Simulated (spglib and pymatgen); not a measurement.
ZnPS$_{3}$ in C2/m

Space group C2/m (No. 12); a = 6.0108 Å, b = 10.4102 Å, c = 7.4926 Å, α = γ = 90.00°, β = 105.37°

```
atom  site  symmetry       x       y       z
----  ----  --------  ------  ------  ------
Zn      4g         2  0.0000  0.3330  0.0000
P       4i         m  0.0507  0.0000  0.1530
S       8j         1  0.2384  0.1645  0.2238
S       4i         m  0.2450  0.5000  0.2236
```

**Question.** How many optical modes are there at Γ, of which symmetry, and which show in IR and Raman spectra?

**Answer.** Point group 2/m, 10 atoms in the primitive cell, 30 modes. Γ = 8Ag + 7Bg + 6Au + 9Bu. Acoustic: Au + 2Bu. IR active: 5Au + 7Bu. Raman active: 8Ag + 7Bg. Silent: none. (Labels as in phonopy's character tables, standard setting.)

Structure: Materials Project mp-3342, relaxed with DFT. By spglib and pymatgen, symprec 0.01 Å.
